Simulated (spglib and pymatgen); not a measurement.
Simulated powder pattern, Cu Kα, λ = 1.54184 Å (kinematic, ideal powder, no thermal factors, no anomalous dispersion; the 14 strongest lines at most, above 1 %, up to 2θ = 90°):

| 2θ (°) | I/Imax (%) |
|---|---|
| 17.40 | 1.8 |
| 30.38 | 100 |
| 35.23 | 59 |
| 50.67 | 41 |
| 60.23 | 42 |
| 63.21 | 14 |
| 74.48 | 6.4 |
| 82.52 | 18 |
| 85.15 | 18 |

Q: To which candidate does the pattern belong?
A) Sr3BiN, Pm-3m (No. 221), a = b = c = 5.2349 Å, α = β = γ = 90.00°
B) Sr3AsN, Pm-3m (No. 221), a = b = c = 5.0957 Å, α = β = γ = 90.00°
C) SrHfN2, R-3m, hexagonal axes (No. 166), a = b = 3.3567 Å, c = 17.7661 Å, α = β = 90.00°, γ = 120.00°
D) Sr2NCl, R-3m, hexagonal axes (No. 166), a = b = 3.8931 Å, c = 21.1165 Å, α = β = 90.00°, γ = 120.00°

A: B, Sr3AsN, Pm-3m (No. 221), a = b = c = 5.0957 Å, α = β = γ = 90.00°

Other candidates: SrHfN2, DFT-relaxed, Materials Project mp-9383; Sr2NCl, DFT-relaxed, Materials Project mp-23033; Sr3BiN, DFT-relaxed, Materials Project mp-570008.

The structure is the DFT-relaxed one (GGA, GGA+U or r2SCAN) of Materials Project entry mp-1013555. Worked out with spglib and pymatgen to 0.01 Å.
